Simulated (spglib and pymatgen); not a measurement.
# YbSiPt structure problem

Space group Pnma (No. 62); a = 7.081 Å, b = 4.360 Å, c = 7.197 Å, α = β = γ = 90.00°

| atom | site | symmetry | x | y | z |
|---|---|---|---|---|---|
| Yb | 4c | .m. | 0.4878 | 0.2500 | 0.3152 |
| Si | 4c | .m. | 0.1678 | 0.7500 | 0.4227 |
| Pt | 4c | .m. | 0.1958 | 0.2500 | 0.6050 |

Problem. Compute the powder pattern for Cu Kα radiation (λ = 1.54184 Å).

Solution. Simulated powder pattern, Cu Kα, λ = 1.54184 Å (kinematic, ideal powder, no thermal factors, no anomalous dispersion; the 30 strongest lines at most, above 1 %, up to 2θ = 90°):

```json
[
 {"2θ (°)": "27.03", "d (Å)": "3.299", "I/Imax (%)": "47", "hkl": "(111)"},
 {"2θ (°)": "27.81", "d (Å)": "3.208", "I/Imax (%)": "29", "hkl": "(102)"},
 {"2θ (°)": "28.09", "d (Å)": "3.177", "I/Imax (%)": "10", "hkl": "(201)"},
 {"2θ (°)": "34.72", "d (Å)": "2.584", "I/Imax (%)": "62", "hkl": "(112)"},
 {"2θ (°)": "34.95", "d (Å)": "2.567", "I/Imax (%)": "100", "hkl": "(211)"},
 {"2θ (°)": "35.57", "d (Å)": "2.524", "I/Imax (%)": "19", "hkl": "(202)"},
 {"2θ (°)": "39.67", "d (Å)": "2.272", "I/Imax (%)": "10", "hkl": "(103)"},
 {"2θ (°)": "40.21", "d (Å)": "2.243", "I/Imax (%)": "26", "hkl": "(301)"},
 {"2θ (°)": "41.42", "d (Å)": "2.180", "I/Imax (%)": "38", "hkl": "(020)"},
 {"2θ (°)": "43.04", "d (Å)": "2.102", "I/Imax (%)": "30", "hkl": "(013)"},
 {"2θ (°)": "44.99", "d (Å)": "2.015", "I/Imax (%)": "5.9", "hkl": "(113)"},
 {"2θ (°)": "45.99", "d (Å)": "1.974", "I/Imax (%)": "5.7", "hkl": "(302)"},
 {"2θ (°)": "50.50", "d (Å)": "1.807", "I/Imax (%)": "4.9", "hkl": "(213)"},
 {"2θ (°)": "50.63", "d (Å)": "1.803", "I/Imax (%)": "12", "hkl": "(122)"},
 {"2θ (°)": "50.74", "d (Å)": "1.799", "I/Imax (%)": "4.9", "hkl": "(004)"},
 {"2θ (°)": "54.54", "d (Å)": "1.682", "I/Imax (%)": "11", "hkl": "(303)"},
 {"2θ (°)": "55.72", "d (Å)": "1.650", "I/Imax (%)": "11", "hkl": "(222)"},
 {"2θ (°)": "56.07", "d (Å)": "1.640", "I/Imax (%)": "9.5", "hkl": "(410)"},
 {"2θ (°)": "56.87", "d (Å)": "1.619", "I/Imax (%)": "6.4", "hkl": "(114)"},
 {"2θ (°)": "57.64", "d (Å)": "1.599", "I/Imax (%)": "6.5", "hkl": "(411)"},
 {"2θ (°)": "58.70", "d (Å)": "1.573", "I/Imax (%)": "6.7", "hkl": "(123)"},
 {"2θ (°)": "59.10", "d (Å)": "1.563", "I/Imax (%)": "17", "hkl": "(321)"},
 {"2θ (°)": "66.26", "d (Å)": "1.410", "I/Imax (%)": "6.3", "hkl": "(105)"},
 {"2θ (°)": "69.09", "d (Å)": "1.360", "I/Imax (%)": "16", "hkl": "(314)"},
 {"2θ (°)": "70.74", "d (Å)": "1.332", "I/Imax (%)": "9.9", "hkl": "(323)"},
 {"2θ (°)": "71.24", "d (Å)": "1.324", "I/Imax (%)": "7.9", "hkl": "(132)"},
 {"2θ (°)": "71.38", "d (Å)": "1.321", "I/Imax (%)": "13", "hkl": "(231)"},
 {"2θ (°)": "75.35", "d (Å)": "1.261", "I/Imax (%)": "17", "hkl": "(512)"},
 {"2θ (°)": "76.67", "d (Å)": "1.243", "I/Imax (%)": "5.6", "hkl": "(033)"},
 {"2θ (°)": "81.24", "d (Å)": "1.184", "I/Imax (%)": "7.3", "hkl": "(125)"}
]
```

Structure: Materials Project mp-1102866, relaxed with DFT. Analysis: spglib and pymatgen, 0.01 Å.
